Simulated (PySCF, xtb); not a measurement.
Br₃Si, SMILES [Si](Br)(Br)Br, multiplicity 2.

Harmonic wavenumbers (cm⁻¹) from GFN2-xTB (xtb) at its own minimum, in rising order: 78, 79, 128, 300, 407, 408.

Problem. What does PBE-D3(BJ)/def2-SVP in PySCF give at its own minimum? (An estimate is asked for; the answer gives what the named calculation found.)

Solution. 93, 94, 148, 328, 452, 452. Paired by order, the mean absolute difference is 28 cm⁻¹ and the zero-point energies are 2.0 and 2.2 kcal/mol.
